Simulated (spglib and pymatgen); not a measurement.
Total pair distribution g(r) of the ideal crystal, all pairs weighted alike, broadened by a Gaussian of σ = 0.08 Å:

(r (Å), g(r)): (2.1, 0.00); (2.2, 0.07); (2.3, 1.07); (2.4, 3.52); (2.5, 2.44); (2.6, 0.35); (2.7, 0.01); (2.8, 0.00); (2.9, 0.00); (3.0, 0.00); (3.1, 0.00); (3.2, 0.10); (3.3, 1.78); (3.4, 6.73); (3.5, 5.35); (3.6, 0.89); (3.7, 0.03); (3.8, 0.00); (3.9, 0.00); (4.0, 0.05); (4.1, 0.65); (4.2, 1.64); (4.3, 0.86); (4.4, 0.10); (4.5, 0.00); (4.6, 0.01); (4.7, 0.31); (4.8, 1.74); (4.9, 2.06); (5.0, 0.51); (5.1, 0.03); (5.2, 0.04); (5.3, 0.71); (5.4, 2.69); (5.5, 2.14); (5.6, 0.36); (5.7, 0.04); (5.8, 0.77); (5.9, 3.92); (6.0, 4.20)

Which structure gives this pair distribution?
A) Ho3PbC, Pm-3m (No. 221), a = b = c = 4.8635 Å, α = β = γ = 90.00°
B) HoCuPb, P6₃mc (No. 186), a = b = 4.5586 Å, c = 7.3391 Å, α = β = 90.00°, γ = 120.00°
C) Y3PbC, Pm-3m (No. 221), a = b = c = 4.9095 Å, α = β = γ = 90.00°

A, Ho3PbC, Pm-3m (No. 221), a = b = c = 4.8635 Å, α = β = γ = 90.00°

Other candidates: Y3PbC, DFT-relaxed, Materials Project mp-21017; HoCuPb, DFT-relaxed, Materials Project mp-16750.

Structure: Materials Project mp-1206983, relaxed with DFT. (spglib and pymatgen; tolerance 0.01 Å.)
